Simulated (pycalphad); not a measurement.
All values are pycalphad results on the COST 507 light-alloy database (1999) (1 atm), not direct measurements. The database dates from 1999; later assessments differ in places, in temperatures and in the compounds included. Diffusion is slow at the low end, where real alloys seldom reach equilibrium.

How does the equilibrium phase assembly of Al-97.99Cu (wt.%) change on cooling from 2050 K to 550 K?


```tsv
T (K)	phases above	phases below
1357.7	LIQUID	FCC_A1 + LIQUID
1357.5	FCC_A1 + LIQUID	FCC_A1
```
Changes were sought between steps of 75 K, so a narrower field can be missed.

FCC_A1 is fcc.
